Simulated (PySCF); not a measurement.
Gas-phase reaction: 2 CS2 + 5 O2 → 4 SO2 + 2 CO

Method: PySCF energies plus ideal-gas RRHO corrections (1 bar). 'Table' is the NASA 1993 thermochemical table (part measured, part estimated). † marks an energy on the PBE0/def2-TZVP geometry and frequencies; other levels use their own. CCSD(T) freezes the core. 6-31G* has spherical d functions here. Open shells (unrestricted): O2 (multiplicity 3); the rest are closed-shell singlets. B3LYP is the form with VWN-RPA correlation. CCSD(T) isn't extrapolated to the basis-set limit; its ΔH°(298 K) is -1013.9 kJ in def2-SVP and -1518.6 kJ in def2-TZVPP. The harmonic model lacks anharmonicity and excited electronic states, which grow with temperature; levels with a mode under 35 cm⁻¹ are left out. Warning, large T1 diagnostic: CS2, SO2 (CCSD(T)/def2-SVP†).

log10 K (1 bar standard state):

| T (K) | table | B3LYP/6-31G* | CCSD(T)/def2-SVP† | HF/def2-TZVP† | M06-2X/def2-TZVP† |
|---|---|---|---|---|---|
| 1000 | 79.4 | 47.5 | 46.7 | 53.5 | 69.8 |
| 1400 | 54.8 | 32.0 | 31.5 | 36.3 | 47.9 |
| 1600 | 47.1 | 27.2 | 26.7 | 30.9 | 41.1 |
| 2000 | 36.2 | 20.4 | 20.0 | 23.3 | 31.5 |
| 2500 | 27.6 | 15.0 | 14.6 | 17.3 | 23.8 |
Ten kJ in ΔG° is worth 0.52 decades in K at 1000 K and 0.21 at 2500 K.
